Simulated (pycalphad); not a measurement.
# Freezing of Al-Li alloys with rising Li

Source of the numbers: pycalphad with the COST 507 light-alloy database (1999); pressure 1 atm. The data set is of 1999 and partly superseded. Phase fractions are per mole of atoms. Diffusion is slow at the low end, where real alloys seldom reach equilibrium.

Scheil-Gulliver runs (no diffusion in the solid, steps of 4 K) beside full equilibrium.

| alloy | liquidus (K) | Scheil, half solid (K) | Scheil, 80 % solid (K) | Scheil, invariant end (K) | liquid left at that end | equilibrium solidus (K) |
|---|---|---|---|---|---|---|
| Al-32.25Li (at.%) | 917 | at the invariant end | at the invariant end | 869 | 0.68 | 869 |
| Al-64.5Li (at.%) | ? | ? | ? | 448 | ? | ? |
| Al-86Li (at.%) | 687 | at the invariant end | at the invariant end | 448 | 0.62 | 448 |

Q: Complete the blanks.

A: 
- Al-64.5Li (at.%), liquidus (K): 928
- Al-64.5Li (at.%), Scheil, half solid (K): 824
- Al-64.5Li (at.%), Scheil, 80 % solid (K): 519
- Al-64.5Li (at.%), liquid left at that end: 0.18
- Al-64.5Li (at.%), equilibrium solidus (K): 608
